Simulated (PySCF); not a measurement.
Gas-phase reaction: 2 GeH2 + 2 C3H5 (allyl) → Ge2H6 + 2 C3H4 (allene)

Computed with PySCF and rigid-rotor harmonic-oscillator thermochemistry at 1 bar. S°(298 K) at PBE0/def2-TZVP differs from the NASA 1993 table for C3H5 (allyl) (-17 J/mol/K); whether the harmonic model or the table's entry is off was not settled. † marks an energy on the PBE0/def2-TZVP geometry and frequencies; other levels use their own. MP2 and CCSD(T) freeze the core. 6-31G* has spherical d functions here. Open shells (unrestricted): C3H5 (allyl) (multiplicity 2); the rest are closed-shell singlets. B3LYP is the form with VWN-RPA correlation. Ge: all electrons, no relativistic terms. GeH2: computed as isolated molecules; such fragments, hydroxides, amides, oligomers or adducts are transient or little studied in the gas. MP2 isn't extrapolated to the basis-set limit; its ΔH°(298 K) is -370.4 kJ in def2-SVP and -404.3 kJ in def2-TZVPP. CCSD(T) isn't extrapolated to the basis-set limit; its ΔH°(298 K) is -297.7 kJ in def2-SVP and -329.8 kJ in def2-TZVPP. The harmonic model lacks anharmonicity and excited electronic states, which grow with temperature; levels with a mode under 35 cm⁻¹ are left out. Internal rotation in Ge2H6 is treated as a harmonic vibration of one conformer, which makes the entropy rough. Warning, spin contamination: C3H5 (allyl) (CCSD(T)/def2-SVP†, HF/6-31G*, MP2/def2-SVP†).

ΔH° and ΔS° at 298 K: B3LYP/def2-TZVP† -279 kJ, -171 J/K; CCSD(T)/def2-SVP† -298 kJ, -171 J/K; HF/6-31G* -117 kJ, -177 J/K; M06-2X/def2-TZVP† -316 kJ, -171 J/K; MP2/def2-SVP† -370 kJ, -171 J/K.

With the heat capacities included, give log10 K (1 bar) at 800, 1400, 1600, 1800, 2500 K from B3LYP/def2-TZVP†, CCSD(T)/def2-SVP†, HF/6-31G*, M06-2X/def2-TZVP†, MP2/def2-SVP†.


```json
[
 {"T (K)": "800", "B3LYP/def2-TZVP†": "9.5", "CCSD(T)/def2-SVP†": "10.7", "HF/6-31G*": "-1.5", "M06-2X/def2-TZVP†": "11.9", "MP2/def2-SVP†": "15.4"},
 {"T (K)": "1400", "B3LYP/def2-TZVP†": "2.0", "CCSD(T)/def2-SVP†": "2.7", "HF/6-31G*": "-4.6", "M06-2X/def2-TZVP†": "3.3", "MP2/def2-SVP†": "5.4"},
 {"T (K)": "1600", "B3LYP/def2-TZVP†": "0.8", "CCSD(T)/def2-SVP†": "1.4", "HF/6-31G*": "-5.1", "M06-2X/def2-TZVP†": "2.0", "MP2/def2-SVP†": "3.7"},
 {"T (K)": "1800", "B3LYP/def2-TZVP†": "-0.2", "CCSD(T)/def2-SVP†": "0.4", "HF/6-31G*": "-5.5", "M06-2X/def2-TZVP†": "0.9", "MP2/def2-SVP†": "2.5"},
 {"T (K)": "2500", "B3LYP/def2-TZVP†": "-2.2", "CCSD(T)/def2-SVP†": "-1.8", "HF/6-31G*": "-6.2", "M06-2X/def2-TZVP†": "-1.4", "MP2/def2-SVP†": "-0.3"}
]
```
